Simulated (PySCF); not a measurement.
Gas-phase reaction: 3 TiCl₄ + 2 NH₃ + N → 3 TiCl₃NH₂ + 3 Cl

Computed with PySCF and rigid-rotor harmonic-oscillator thermochemistry at 1 bar. † marks an energy on the PBE0/def2-TZVP geometry and frequencies; other levels use their own. CCSD(T) freezes the core. 6-31G* has spherical d functions here. Open shells (unrestricted): N (multiplicity 4), Cl (multiplicity 2, electronic degeneracy 6); the rest are closed-shell singlets. Spin-orbit splitting is ignored; it lowers the true energy and changes the entropy of Cl. B3LYP is the form with VWN-RPA correlation. TiCl₃NH₂: computed as isolated molecules; such fragments, hydroxides, amides, oligomers or adducts are transient or little studied in the gas. CCSD(T) isn't extrapolated to the basis-set limit. The harmonic model lacks anharmonicity and excited electronic states, which grow with temperature; levels with a mode under 35 cm⁻¹ are left out. Soft modes under 120 cm⁻¹ make the harmonic entropy rough for TiCl₄, TiCl₃NH₂. Warning, large T1 diagnostic: TiCl₄, TiCl₃NH₂ (CCSD(T)/def2-SVP†).

ΔH° and ΔS° at 298 K: B3LYP/6-31G* 211 kJ, 76 J/K; B3LYP/def2-TZVP† 269 kJ, 80 J/K; CCSD(T)/def2-SVP† 274 kJ, 80 J/K; PBE/def2-TZVP† 295 kJ, 80 J/K.

Q: With the heat capacities included, give log10 K (1 bar) at 500, 600, 1400, 1600, 2500 K from B3LYP/6-31G*, B3LYP/def2-TZVP†, CCSD(T)/def2-SVP†, PBE/def2-TZVP†.

A: 
| T (K) | B3LYP/6-31G* | B3LYP/def2-TZVP† | CCSD(T)/def2-SVP† | PBE/def2-TZVP† |
|---|---|---|---|---|
| 500 | -17.9 | -23.8 | -24.3 | -26.5 |
| 600 | -14.1 | -19.0 | -19.4 | -21.2 |
| 1400 | -2.8 | -4.8 | -4.9 | -5.7 |
| 1600 | -1.6 | -3.3 | -3.5 | -4.2 |
| 2500 | 1.4 | 0.4 | 0.3 | -0.2 |
